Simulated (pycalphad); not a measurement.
All values are pycalphad results on the COST 507 light-alloy database (1999) (1 atm), not direct measurements. No gas phase is included, though pure Mg would boil below 1377 °C. The data set is of 1999 and partly superseded. Kinetics are ignored, which matters at the lower temperatures.

# Al-4.412Mg-25.9Mn (wt.%): equilibrium cooling sequence

```tsv
T (°C)	phases above	phases below
941.8	LIQUID	AL11MN4 + LIQUID
877.0	AL11MN4 + LIQUID	AL11MN4 + AL4MN + LIQUID
853.5	AL11MN4 + AL4MN + LIQUID	AL4MN + LIQUID
633.5	AL4MN + LIQUID	AL4MN + AL6MN + LIQUID
461 ± 3	AL4MN + AL6MN + LIQUID	AL4MN + AL6MN + ALMG_GAMMA
219.3	AL4MN + AL6MN + ALMG_GAMMA	AL4MN + AL6MN + HCP_A3
107.8	AL4MN + AL6MN + HCP_A3	AL11MN4 + AL6MN + HCP_A3
```

Changes were sought between steps of 50 K, so a narrower field can be missed.

Database names, with the compositions (at.%) that they take in these runs: AL11MN4: Al 73 Mn 27; AL4MN: Al 80 Mn 20; AL6MN: Al 86 Mn 14; ALMG_GAMMA: Mg 54-59 Al 41-46. HCP_A3 is hcp.
